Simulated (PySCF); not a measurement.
SnH2FCl, SMILES [F][SnH2][Cl]. Atoms are numbered in the order given.

```xyz
5

Sn     0.3013     0.3712     0.0000
F     -1.3731     1.3035     0.0000
Cl    -0.2819    -1.8697     0.0000
H      1.0428     0.7463    -1.4769
H      1.0428     0.7463     1.4769
```

The structure is a stationary point at r2SCAN-D4/def2-TZVP. The def2 effective core potentials stand for the cores of Sn; spin–orbit coupling is left out.

Method: ωB97X/def2-TZVPD in PySCF.

The molecule is in vacuum.

```json
{
 "total_energy": "-775.69099 hartree",
 "point_group": "Cs",
 "highest_occupied_level": "-11.57 eV",
 "lowest_empty_level": "0.73 eV",
 "orbital_gap": "12.29 eV",
 "dipole_moment": "3.12 D",
 "quadrupole, principal values (traceless, Buckingham form, about the centre of nuclear charge)": "-6.71, 3.10, 3.62 D·Å",
 "mean_static_polarisability": "52.2 bohr³ (7.74 Å³)",
 "polarisability_principal_values": "46.4, 49.9, 60.5 bohr³"
}
```
